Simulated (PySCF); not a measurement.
Al₂Cl₂H₄, neutral, multiplicity 1. Atoms are numbered in the order given.

```xyz
8

Al     0.0000     0.0000     1.6427
Al     0.0000     0.0000    -1.6427
Cl     0.0000     1.6366     0.0000
H     -1.4169     0.0000     2.3333
H      1.4169     0.0000     2.3333
Cl     0.0000    -1.6366     0.0000
H     -1.4169     0.0000    -2.3333
H      1.4169     0.0000    -2.3333
```

Geometry optimised at PBE0-D3(BJ)/def2-SVP. The isomer is the one that the SMILES or the coordinates give; other isomers of the formula were not compared.

Method: M06-2X/def2-TZVP (PySCF).

ESP charges are fitted to the potential on shells at 1.4 to 2.0 van der Waals radii. Atomic charges (e):

```tsv
atom	IAO	ESP fit	meta-Löwdin
Al1	0.69	0.60	0.53
Al2	0.69	0.60	0.53
Cl3	-0.28	-0.18	-0.25
H4	-0.20	-0.21	-0.14
H5	-0.20	-0.21	-0.14
Cl6	-0.28	-0.18	-0.25
H7	-0.20	-0.21	-0.14
H8	-0.20	-0.21	-0.14
```
